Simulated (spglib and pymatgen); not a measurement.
Film: SmAl3Cu, I4mm (No. 107), a = b = 4.1754 Å, c = 10.5999 Å, α = β = γ = 90.00°.

Substrate: SrTiO3, Pm-3m (No. 221), a = b = c = 3.9127 Å, α = β = γ = 90.00°; face (001).

**Question.** Find a small coincidence cell for low-index faces of SmAl3Cu on SrTiO3 (001), and its misfit.

**Answer.** This is not unique; one that fits is lattice matching after Zur and McGill, cells up to 250 Å², about 3 % in length and 1 % in angle, strain as put on the film; geometry alone, chemistry at the interface ignored.

```
film face  film meshes  substrate meshes  area (Å²)  side 1 (Å)  side 2 (Å)  angle (°)  strain 1 (%)  strain 2 (%)
---------  -----------  ----------------  ---------  ----------  ----------  ---------  ------------  ------------
(001)                8                 9      137.8       11.74       11.74       90.0          -0.6          -0.6
(100)                5                15      229.6       11.74       19.95       78.7          +3.0          +0.9
(110)                7                15      229.6       16.13       16.13       61.9          +2.9          +1.7
(101)                8                12      183.7       11.07       16.60       90.0          -2.9          -0.6
```

SrTiO3: The structure is the DFT-relaxed one (GGA, GGA+U or r2SCAN) of Materials Project entry mp-5229.

Coordinates from mp-1219105 of the Materials Project (computed, not measured). (spglib and pymatgen; tolerance 0.01 Å.)
